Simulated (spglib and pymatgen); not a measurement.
Space group P6₃/mmc (No. 194); a = b = 7.4645 Å, c = 7.2831 Å, α = β = 90.00°, γ = 120.00°

```csv
atom,site,symmetry,x,y,z
Hf,2b,-6m2,0.0000,0.0000,0.2500
Hf,2d,-6m2,0.6667,0.3333,0.2500
Be,4f,3m.,0.3333,0.6667,0.1055
Be,6g,.2/m.,0.5000,0.5000,0.5000
Be,12j,m..,0.0459,0.3766,0.2500
Be,12k,.m.,0.3300,0.1650,0.0130
```

Problem. Describe the stacking of atomic layers parallel to (110) and the surface mesh of an ideal cut.

Solution. Surface mesh 7.283 Å × 12.929 Å, angle 90.0°, area 94.16 Å². The stacking repeats (up to a lateral shift) every 3.732 Å. Layers (atoms within 0.1 Å grouped), per mesh:

```json
[
 {"layer": "1", "height (Å)": "0.00", "atoms": "Be10 Hf4", "gap to next (Å)": "1.08"},
 {"layer": "2", "height (Å)": "1.08", "atoms": "Be4", "gap to next (Å)": "0.50"},
 {"layer": "3", "height (Å)": "1.58", "atoms": "Be2", "gap to next (Å)": "0.29"},
 {"layer": "4", "height (Å)": "1.87", "atoms": "Be12", "gap to next (Å)": "0.29"},
 {"layer": "5", "height (Å)": "2.16", "atoms": "Be2", "gap to next (Å)": "0.50"},
 {"layer": "6", "height (Å)": "2.65", "atoms": "Be4", "gap to next (Å)": "1.08"}
]
```

Structure: Materials Project mp-1198059, relaxed with DFT. Analysis: spglib and pymatgen, 0.01 Å.
